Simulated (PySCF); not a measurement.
Gas-phase reaction: Si(NH2)4 = 2 N2H2 + SiH4

Energies from PySCF (xtb for GFN2), thermal terms from the rigid-rotor harmonic-oscillator model, ideal gas at 1 bar. † marks an energy on the PBE0/def2-TZVP geometry and frequencies; other levels use their own. MP2 and CCSD(T) freeze the core. All species are closed-shell singlets. Si(NH2)4: computed as isolated molecules; such fragments, hydroxides, amides, oligomers or adducts are transient or little studied in the gas. MP2 isn't extrapolated to the basis-set limit. CCSD(T) isn't extrapolated to the basis-set limit.

```
level               ΔH°(298 K), kJ
------------------  --------------
CCSD(T)/def2-SVP†              663
GFN2-xTB                       [?]
HF/def2-TZVP†                  752
MP2/def2-SVP†                  728
PBE/def2-SVP                   688
PBE/def2-TZVP†                 740
PBE0/def2-TZVP                 [?]
r2SCAN/def2-TZVP†              807
ωB97M-V/def2-TZVP†             [?]
ωB97X-V/def2-TZVP†             [?]
```

Task: Fill in the missing entries.

Result: 
- GFN2-xTB, ΔH°(298 K), kJ: 655
- PBE0/def2-TZVP, ΔH°(298 K), kJ: 789
- ωB97M-V/def2-TZVP†, ΔH°(298 K), kJ: 795
- ωB97X-V/def2-TZVP†, ΔH°(298 K), kJ: 780
